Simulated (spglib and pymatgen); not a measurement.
A powder of Dy₅CuPb₃ is hexagonal.

Simulated powder pattern, Cu Kα, λ = 1.54184 Å (kinematic, ideal powder, no thermal factors, no anomalous dispersion; the 18 strongest lines at most, above 1 %, up to 2θ = 90°):

```tsv
2θ (°)	I/Imax (%)
26.68	21
29.92	14
32.85	96
33.24	100
34.04	63
41.85	7.8
43.46	21
48.32	23
51.16	28
52.30	11
54.97	13
59.15	8.7
60.42	8.0
63.88	9.6
65.33	15
66.26	19
67.48	7.2
78.40	8.2
```

Q: Assign Miller indices and find the cell.

A: Centring P, a = 9.1229 Å, b = 9.1229 Å, c = 6.6816 Å, α = 90.00°, β = 90.00°, γ = 120.00°. Lines: 26.68° (0002), 29.92° (2 1 -3 0), 32.85° (2 1 -3 1), 33.24° (1 1 -2 2), 34.04° (3 0 -3 0), 41.85° (2 2 -4 1), 43.46° (3 1 -4 1), 48.32° (2 2 -4 2), 51.16° (2 1 -3 3), 52.30° (3 2 -5 1), 54.97° (0004), 59.15° (3 1 -4 3), 60.42° (4 1 -5 2), 63.88° (4 2 -6 1), 65.33° (5 0 -5 2), 66.26° (3 0 -3 4), 67.48° (5 1 -6 1), 78.40° (2 1 -3 5). The structure behind the pattern has space group P6₃/mcm (No. 193); the lines alone need not fix it.

Structure: Materials Project mp-1213290, relaxed with DFT. Analysis: spglib and pymatgen, 0.01 Å.
